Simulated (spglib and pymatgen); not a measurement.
# Dy5NiPb3: one structure

An unreduced description of a crystal follows.

```yaml
crystal:
  lattice:
    - [2.93499, -10.59246, 2.59216]
    - [-3.19927, -5.58475, -1.86959]
    - [10.69588, 2.71834, -2.39635]
  atoms:
    - { symbol: Dy, position: [0.76185, 0.54367, 0.16651] }
    - { symbol: Dy, position: [0.99985, 0.56767, 0.92851] }
    - { symbol: Dy, position: [0.76185, 0.28167, 0.40451] }
    - { symbol: Dy, position: [0.66652, 0.55567, 0.83318] }
    - { symbol: Dy, position: [0.66652, 0.05567, 0.83318] }
    - { symbol: Dy, position: [0.23785, 0.82967, 0.92851] }
    - { symbol: Dy, position: [0.99985, 0.54367, 0.40451] }
    - { symbol: Dy, position: [0.23785, 0.56767, 0.16651] }
    - { symbol: Dy, position: [0.33319, 0.55567, 0.49985] }
    - { symbol: Dy, position: [0.33319, 0.05567, 0.49985] }
    - { symbol: Ni, position: [0.99985, 0.05567, 0.16651] }
    - { symbol: Ni, position: [0.99985, 0.55567, 0.16651] }
    - { symbol: Pb, position: [0.99985, 0.20513, 0.56597] }
    - { symbol: Pb, position: [0.99985, 0.90621, 0.76705] }
    - { symbol: Pb, position: [0.39931, 0.90621, 0.16651] }
    - { symbol: Pb, position: [0.60039, 0.20513, 0.16651] }
    - { symbol: Pb, position: [0.39931, 0.00675, 0.76705] }
    - { symbol: Pb, position: [0.60039, 0.10459, 0.56597] }
```

Task: Reduce this cell to its standard setting and name the space group.

Result: Hexagonal, point group 6/mmm, Pearson symbol hP18; the primitive cell holds 18 atoms. Sites, in one of the equivalent choices of origin:

Space group P6₃/mcm (No. 193); a = b = 9.089 Å, c = 6.702 Å, α = β = 90.00°, γ = 120.00°

```
atom  site  symmetry       x       y       z
----  ----  --------  ------  ------  ------
Dy      6g       m2m  0.2380  0.2380  0.7500
Dy      4d       3.2  0.3333  0.6667  0.0000
Ni      2b      -3.m  0.0000  0.0000  0.0000
Pb      6g       m2m  0.3995  0.3995  0.2500
```

Coordinates from mp-640372 of the Materials Project (computed, not measured). Analysis: spglib and pymatgen, 0.01 Å.
